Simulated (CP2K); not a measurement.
Band structure of RbCaI3 (P1, 5 atoms in the cell).

```xyz
5
Lattice="6.2101 0.0000 0.0000 0.0059 6.2101 0.0000 -0.0044 -0.0044 6.2077" Properties=species:S:1:pos:R:3 pbc="T T T"
Rb     0.0432    -0.0216     0.0193
Ca     3.1332     3.1581     2.9710
I      3.1000     0.0180     2.9799
I      0.0261     3.1429     3.0166
I      3.0427     3.0389     6.1469
```

Method: PBEsol, GPW, DZVP-MOLOPT-PBE-GTH basis, GTH-PBE potentials (POTENTIAL_UZH) (CP2K 2026.2).

Settings: CUTOFF = 500 Ry; REL_CUTOFF = 40 Ry; KPOINTS/SCHEME = MONKHORST-PACK 2 2 2; GAMMA_CENTERED = T; XC_FUNCTIONAL = PBE:PBESOL; Rb/BASIS_SET = DZVP-MOLOPT-PBE-GTH-q9; Rb/POTENTIAL = GTH-PBE-q9; Ca/BASIS_SET = DZVP-MOLOPT-PBE-GTH-q10; Ca/POTENTIAL = GTH-PBE-q10; I/BASIS_SET = DZVP-MOLOPT-PBE-GTH-q7; I/POTENTIAL = GTH-PBE-q7; METHOD = GPW; EPS_DEFAULT = 1e-10; EXTRAPOLATION = USE_GUESS.

The starting cell comes from a database of computed structures (which also holds hypothetical and non-ambient phases and stackings), without a prior relaxation at this level. Its atoms were displaced at random from the sites of space group no. 8. Spin-orbit coupling is off. Values carry the incompleteness of an atom-centred basis. The potentials were made for another functional than the one used.

**Question.** Predict the gap along the standard path and the places of the band edges.

**Answer.** The gap along the path is 3.09 eV, from a point between F and L to Γ; the smallest direct gap on it is 3.45 eV.

Levels in eV from the top of the valence band on the SCF mesh, bands 17 to 21:
```csv
point,17,18,19,20,21
Γ,-0.60,-0.37,-0.36,-0.36,3.09
Y,-1.49,-0.01,-0.01,0.00,3.94
F,-1.49,-0.01,-0.01,0.00,3.94
L,-1.49,-0.01,-0.01,0.00,3.94
Z,-1.03,-0.77,-0.47,-0.47,3.80
H,-1.49,-0.01,-0.01,0.00,3.94
H1,-1.49,-0.01,-0.01,0.00,3.94
Y1,-1.49,-0.01,-0.01,0.00,3.94
X,-1.07,-0.98,-0.97,-0.02,4.55
```

Higher empty bands are left out: an atom-centred basis made for the valence describes them poorly.
